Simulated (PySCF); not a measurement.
Gas-phase reaction: 3 BH3 + N2 → 3 BH + 2 NH3

Method: PySCF energies plus ideal-gas RRHO corrections (1 bar). Table values come from the NASA 1993 polynomials. † marks an energy on the PBE0/def2-TZVP geometry and frequencies. All species are closed-shell singlets. B3LYP is the form with VWN-RPA correlation. For this reaction the table lies outside the span of B3LYP, CCSD(T), M06-2X, MP2, PBE0, r2SCAN, ωB97M-V, ωB97X-V in their largest bases here; which side is off was not settled. The table's entry may be an old estimate for BH3, BH (not checked at source).

B3LYP/def2-TZVP† gives ΔH°(298 K) = 993.2 kJ.

**Question.** What does BLYP/def2-TZVP† give, and where does the table lie?

**Answer.** BLYP/def2-TZVP†: 988.4 kJ. Table: 916.0 kJ.
